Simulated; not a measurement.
A run for the program: R-B3LYP/def2-TZVPP on C2H6GeO (SMILES C=[CH][GeH2][OH]), a point of a torsion scan.

Input for the program:
```yaml
crystal:
  periodic: [false, false, false]
  atoms:
    - {symbol: C, position_ang: [1.71350143, -0.37827612, -0.02205498]}
    - {symbol: C, position_ang: [0.72287422, 0.36970699, -0.47682591]}
    - {symbol: Ge, position_ang: [-1.04397161, 0.45342568, 0.37278802]}
    - {symbol: O, position_ang: [-1.05944610, 1.73095735, 1.56503164]}
    - {symbol: H, position_ang: [1.57634852, -1.04112553, 0.81977516]}
    - {symbol: H, position_ang: [2.69523715, -0.38529378, -0.47233053]}
    - {symbol: H, position_ang: [0.89399488, 1.01972783, -1.32570457]}
    - {symbol: H, position_ang: [-1.37683049, -0.84083288, 1.08374877]}
    - {symbol: H, position_ang: [-2.15390489, 0.89179990, -0.53150460]}
    - {symbol: H, position_ang: [-0.35603676, 1.73661098, 2.21019690]}
basis:
  gaussian:
    orbitals: def2-TZVPP
hamiltonian:
  xc: {name: B3LYP}
scf: {lower_state_search: off}
```

Task: Predict the final total energy.

Result: -2232.1553 hartree.
